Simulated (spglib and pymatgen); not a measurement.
DyCrTeO6 in P-31c

Space group P-31c (No. 163); a = 5.1165 Å, b = 5.1165 Å, c = 9.6964 Å, α = 90.00°, β = 90.00°, γ = 120.00°

```tsv
atom	site	symmetry	x	y	z
Dy	2b	-3..	0.0000	0.0000	0.0000
Cr	2c	3.2	0.3333	0.6667	0.2500
Te	2d	3.2	0.6667	0.3333	0.2500
O	12i	1	0.3657	0.0089	0.3600
```

Question: How many optical modes are there at Γ, of which symmetry, and which show in IR and Raman spectra?

Answer: Point group -3m, 18 atoms in the primitive cell, 54 modes. Γ = 3A1g + 5A2g + 8Eg + 4A1u + 6A2u + 10Eu. Acoustic: A2u + Eu. IR active: 5A2u + 9Eu. Raman active: 3A1g + 8Eg. Silent: 5A2g + 4A1u. (Labels as in phonopy's character tables, standard setting.)

The structure is the DFT-relaxed one (GGA, GGA+U or r2SCAN) of Materials Project entry mp-1105344. Worked out with spglib and pymatgen to 0.01 Å.
